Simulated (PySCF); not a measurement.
Homolysis of single bonds, series Ge Br-H. Gas-phase values, no solvent. Strings in code marks are SMILES.

These are PBE-D3(BJ)/def2-TZVP // B3LYP-D3(BJ)/def2-SVP run with PySCF values and carry that method's errors. All candidates: neutral, multiplicity 2. 

```
Item                             Result
-----------------------------  --------
highest occupied spin orbital  -5.92 eV
dipole moment                    1.43 D
```

Question: Which member has these values?
(A) `[GeH2][Br]`
(B) `[Br][GeH][Br]`
(C) `[GeH3]`

Answer: B, `[Br][GeH][Br]`. The others give `[GeH2][Br]`: -5.57 eV, 1.55 D; `[GeH3]`: -5.25 eV, 0.06 D
